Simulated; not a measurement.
# 1T-TiSTe monolayer in a perpendicular field, part 4 of 4

What dipole does a perpendicular field induce in the 1T-TiSTe monolayer? A positive field points along +c.

Plane-wave DFT, PBE-D3(BJ), built-in PAW (the session's first sound run).

So far. Step 19 (Same geometry, cutoff 420 eV, functional HSE06 (run 2)): The dipole is -0.0607 e·Å. Step 21 (Response at this level): The induced dipole is that of a conductor 5.36 Å thick.

### 22. Varying the input

This step: plane-wave DFT, PBE-D3(BJ), built-in PAW.

An input spoilt on purpose, to show how the run answers: it repeats the earlier run at 0.1 V/Å with efield.axis from 3 to 1, and scf.max_iter set to 60.

The input, input.yaml:

```yaml
crystal:
  lattice:
    - [3.5342152323, 0.0, 0.0]
    - [-1.7671076161, 3.0607201736, 0.0]
    - [0.0, 0.0, 21.1516098716]
  atoms:
    - { symbol: Te, position: [0.6666666667, 0.3333333333, 0.4254995272] }
    - { symbol: Ti, position: [0.0, 0.0, 0.5157222111] }
    - { symbol: S, position: [0.3333333333, 0.6666666667, 0.5745004728] }
kpoints:
  mp_grid: { grid: [18, 18, 1] }
  band_path:
    path: [[0, 0, 0], [0.5, 0, 0], [0.33333333, 0.33333333, 0], [0, 0, 0]]
    npoints: 16
hamiltonian:
  xc: pbe
  dispersion: d3bj
scf:
  occupations: { method: fermi_dirac, width: 0.05 }
  convergence: { dr2_threshold: 1.0e-10 }
  max_iter: 60
efield:
  axis: 1
  dipole_correction: true
  ramp_position: 0.97
  ramp_width: 0.06
  amplitude: 0.1
output:
  write_potential: true
  write_density: true
  volumetric_format: npy
```

Command:

```console
$ dft run input.yaml --threads 2 --pin off --max-ram 3072MiB --backend cpu --events-out ev --progress --plain --runs-dir out
```

Numbers of over 12 decimals in the logs are rounded to 6 here.

Log:

```text
Engine: dft, x86_64-unknown-linux-gnu
Pseudopotentials: kind: paw
Pseudopotential: Te, paw, valence charge 16, recommended cutoff 420 eV (normal), Te.paw
Pseudopotential: Ti, paw, valence charge 12, recommended cutoff 420 eV (normal), Ti.paw
Pseudopotential: S, paw, valence charge 6, recommended cutoff 420 eV (normal), S.paw
Functional definition: PBE
  parameter kappa = 0.804
  parameter beta = 0.066725
  exchange = pbe_x(kappa = kappa, mu = beta*pi^2/3)
  correlation = pbe_c(beta = beta)
Crystal: 3 atoms, lattice volume = 228.802 Å³
Basis set: ecut = 420 eV, 4457 PW (Γ)
Bands: 21, of which v1, the nominal top of the filled ones, is band 17 counted from 1 (16 counted from 0)
Symmetry: 2 space group operations
k-points: 91 of 324 (time reversal used)
Non-local potential: Te, projectors of the file, l = 0: 2, l = 1: 2, l = 2: 2, l = 3: 2
Non-local potential: Ti, projectors of the file, l = 0: 3, l = 1: 2, l = 2: 3, l = 3: 1
Non-local potential: S, projectors of the file, l = 0: 2, l = 1: 2, l = 2: 2
PAW form: soft (Blöchl's): semilocal exchange-correlation on the pseudo side does not see the compensation charge
PAW one-centre angular grid: Te, 590 points (default); XC on 64 Gauss nodes
PAW one-centre angular grid: Ti, 590 points (default); XC on 64 Gauss nodes
PAW one-centre angular grid: S, 110 points (default); XC on 64 Gauss nodes
Initial density: superposition of atomic densities (neutral atoms: chi_scale 0, normalization atom, screened)
Initial wavefunctions: pseudopotential atomic-orbital guess
Functional: x = pbe(κ = 0.804, μ = 0.219515), c = pbe(β = 0.066725)
Error: efield: ion 1 (Ti) at fractional coordinate 0.0000 along the field axis lies inside the sawtooth ramp with 2 of the planes that the density is read on at each end, [0.8867, 0.1133] — the ramp must sit in vacuum (an ion there feels the fictitious reversed slope); set or move the ramp (efield.ramp_position / ramp_width) or move the geometry
```

The job ended after 0.35 s (2 threads of Intel Xeon 6975P-C (Granite Rapids), shared host; peak memory 0.5 GiB).

The run ended with an error.

The program's message: “Error: efield: ion 1 (Ti) at fractional coordinate 0.0000 along the field axis lies inside the sawtooth ramp with 2 of the planes that the density is read on at each end, [0.8867, 0.1133] — the ramp m …”

The fault put into the input: the field along an axis without vacuum.

### 23. The same run with other settings

Another changed input: it repeats the earlier run at 0.1 V/Å with scf.eigensolver.kind to davidson, basis.precision to f64 and kpoints.mp_grid.grid from [18, 18, 1] to [6, 6, 1].

Edit input.yaml of step 22 so:

```diff
@@ -10,3 +10,3 @@
 kpoints:
-  mp_grid: { grid: [18, 18, 1] }
+  mp_grid: { grid: [6, 6, 1] }
   band_path:
@@ -20,5 +20,5 @@
   convergence: { dr2_threshold: 1.0e-10 }
-  max_iter: 60
+  eigensolver: { kind: davidson }
 efield:
-  axis: 1
+  axis: 3
   dipole_correction: true
@@ -31 +31,3 @@
   volumetric_format: npy
+basis:
+  precision: f64
```

Log:

```text
[...]
Crystal: 3 atoms, lattice volume = 228.802 Å³
Basis set: ecut = 420 eV, 4457 PW (Γ)
Bands: 21, of which v1, the nominal top of the filled ones, is band 17 counted from 1 (16 counted from 0)
Symmetry: 6 space group operations
[...]
k-points: 7 of 36 (time reversal used)
[...]
SCF iter  14: F=-10385.700195 eV  HF=-10385.700195 eV  |F-HF|=1.00e-10  |Δ(HF+E_count)|=  5.46e-12  Δρ=7.93e-8  dr2=8.10e-11  ethr=1.00e-12  p=0.004 e·Å  D=3.39e-3 V/Å  ΔV_dip=-0.07 eV  dr2_dipole=1.58e-11  V_vac-E_F(+/−)=5.80/3.96 eV  ⟨swp⟩=2.0  Hψ=271  notcnv=0
SCF 1 converged in 14 iterations: F = -10385.700195 eV  dr2 = 8.10e-11
[...]
SCF converged after 14 iterations
Free energy (F): -10385.700195 eV
[...]
Internal energy: -10385.687282 eV  (E = F + TS)
E sigma→0 (E₀):  -10385.693738 eV
Entropy (-TS):   -0.012913 eV (-4.304 meV/atom)
Fermi energy:    -0.576749 eV
Dipole field:    D = 0.003395 V/Å  (p = 0.004292 e·Å, saw-weighted, corrected)
Work function:   not extracted (applied field tilts the vacuum); planar V_es + V_field profile in the machine report
[...]
--- Band table (eV; the first three rows and the last of 7) ---
  k-point 0: bands = [... 13 lower, -3.5617, -2.7593, -0.2767, -0.2767, 0.4793, 0.5336, 0.5336, 2.9887]
  k-point 1: bands = [... 13 lower, -3.5264, -2.3646, -1.7390, -0.8076, -0.0955, 0.8488, 0.8691, 2.0309]
  k-point 2: bands = [... 13 lower, -3.9777, -3.5387, -2.4210, -1.2309, -0.4773, 0.7222, 0.7799, 2.2421]
  k-point 6: bands = [... 13 lower, -4.7830, -3.7681, -3.1781, -2.8671, 0.3796, 0.4648, 0.5266, 1.8225]
```

Elapsed: 3.4 s, on 2 threads; peak memory 0.52 GiB; 6.4 s of CPU time.

```
                     quantity  this run  earlier run  difference
dipole along the normal (e·Å)  0.004292     0.002391      0.0019
```

It moves by +0.0019 e·Å.

The change shows in the results, which are not taken further.

### 24. What came out

```json
{"gap without field": "none", "work function, upper face": "5.09 eV", "step between the vacuum levels": "0.504 eV", "equivalent conductor thickness, atoms held": "5.44 Å", "equivalent conductor thickness, LDA": "5.43 Å", "equivalent conductor thickness, PBE": "5.43 Å", "equivalent conductor thickness, r2SCAN": "5.37 Å", "equivalent conductor thickness, HSE06": "5.36 Å"}
```

**Reading.** The induced dipole equals that of a perfect conductor 5.44 Å thick, while the outer atoms lie 3.15 Å apart. The two faces differ: the vacuum level above lies 0.50 eV higher than the one below. Across the functionals the thickness runs from 5.36 to 5.43 Å; those runs use a coarser k-mesh, so they are to be compared with each other. There is no gap over 0.03 eV, with or without the field. The main runs have no spin polarisation; a magnetic state could lie lower and would change these results. Spin-orbit coupling is left out, which matters for the bands of elements this heavy.

[Logs are printed without paths, hosts, clocks, repeated set-up lines and the standing remarks that a program may print on its own settings, such as how far it seeks lower states.]

[Hosts, paths, dates, database ids (printed as entryN), source tags and the programs' standing remarks are cut or masked in the printed files.]

[Maps of the electrostatic potential energy from the program leave out the sawtooth potential of an applied field or a dipole correction, so their vacuum need not be flat; planar profiles and work functions include it.]
